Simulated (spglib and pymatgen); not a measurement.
# NiBiSe in P2₁3

Space group P2₁3 (No. 198); a = b = c = 6.237 Å, α = β = γ = 90.00°

| atom | site | symmetry | x | y | z |
|---|---|---|---|---|---|
| Ni | 4a | .3. | 0.7657 | 0.7657 | 0.7657 |
| Bi | 4a | .3. | 0.1170 | 0.1170 | 0.1170 |
| Se | 4a | .3. | 0.3788 | 0.3788 | 0.3788 |

The cell is strained by -3 % along [111]; perpendicular directions and fractional coordinates are kept.

Task: What space group results, and how do the sites split?

Result: Trigonal, point group 3 (order 3, from 12), Pearson symbol hR12. Sites in one of the equivalent settings:

Space group R3, hexagonal axes (No. 146); a = 8.8210 Å, b = 8.8210 Å, c = 10.4794 Å, α = 90.00°, β = 90.00°, γ = 120.00°

```csv
atom,site,symmetry,x,y,z
Ni,9b,1,0.1562,0.3438,0.0781
Ni,3a,3.,0.0000,0.0000,0.7657
Bi,9b,1,0.3227,0.4113,0.2943
Bi,3a,3.,0.0000,0.0000,0.1170
Se,3a,3.,0.0000,0.0000,0.3788
Se,9b,1,0.4141,0.0859,0.2071
```

Structure: Materials Project mp-1103017, relaxed with DFT. Analysis: spglib and pymatgen, 0.01 Å.
